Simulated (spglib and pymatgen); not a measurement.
Simulated powder pattern, Co Kα, λ = 1.79026 Å (kinematic, ideal powder, no thermal factors, no anomalous dispersion; the 14 strongest lines at most, above 1 %, up to 2θ = 90°):

```tsv
2θ (°)	I/Imax (%)
33.88	10
35.93	100
36.45	10
38.62	21
40.93	51
43.28	10
58.91	10
61.08	8.0
70.32	7.6
73.27	8.3
74.21	10
74.58	8.3
75.91	7.6
77.12	15
```

Problem. To which candidate does the pattern belong?
(A) TlBr, Pm-3m (No. 221), a = b = c = 3.9999 Å, α = β = γ = 90.00°
(B) TlI, Cmcm (No. 63), a = 4.6755 Å, b = 13.0882 Å, c = 5.2437 Å, α = β = γ = 90.00°
(C) TlI, Pm-3m (No. 221), a = b = c = 4.2382 Å, α = β = γ = 90.00°
(D) Tb5Tl3, I4/mcm (No. 140), a = b = 8.0956 Å, c = 14.5654 Å, α = β = γ = 90.00°

Solution. D, Tb5Tl3, I4/mcm (No. 140), a = b = 8.0956 Å, c = 14.5654 Å, α = β = γ = 90.00°

Other candidates: TlBr, DFT-relaxed, Materials Project mp-22875; TlI, DFT-relaxed, Materials Project mp-22858; TlI, DFT-relaxed, Materials Project mp-23197.

The structure is the DFT-relaxed one (GGA, GGA+U or r2SCAN) of Materials Project entry mp-1105771. (spglib and pymatgen; tolerance 0.01 Å.)
